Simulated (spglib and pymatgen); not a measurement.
Film: Tb3(CuGe)4, Immm (No. 71), a = 4.1926 Å, b = 6.6136 Å, c = 13.8876 Å, α = β = γ = 90.00°.

Substrate: GaN, P6₃mc (No. 186), a = b = 3.1889 Å, c = 5.1924 Å, α = β = 90.00°, γ = 120.00°; face (001).

Q: How well do low-index faces of Tb3(CuGe)4 match GaN (001)? Give a small common cell within about 3 % in length and 1 % in angle.

A: One answer among several that fit: lattice matching after Zur and McGill, cells up to 250 Å², about 3 % in length and 1 % in angle, strain as put on the film; geometry alone, chemistry at the interface ignored.

| film face | film meshes | substrate meshes | area (Å²) | side 1 (Å) | side 2 (Å) | angle (°) | strain 1 (%) | strain 2 (%) |
|---|---|---|---|---|---|---|---|---|
| (100) | none | – | – | – | – | – | – | – |
| (010) | none | – | – | – | – | – | – | – |
| (001) | 9 | 27 | 237.8 | 13.90 | 17.76 | 74.5 | -2.2 | -2.7 |
| (110) | 4 | 25 | 220.2 | 15.94 | 15.94 | 60.0 | +1.8 | +0.0 |

GaN: The structure is the DFT-relaxed one (GGA, GGA+U or r2SCAN) of Materials Project entry mp-804.

The structure is the DFT-relaxed one (GGA, GGA+U or r2SCAN) of Materials Project entry mp-3852. By spglib and pymatgen, symprec 0.01 Å.
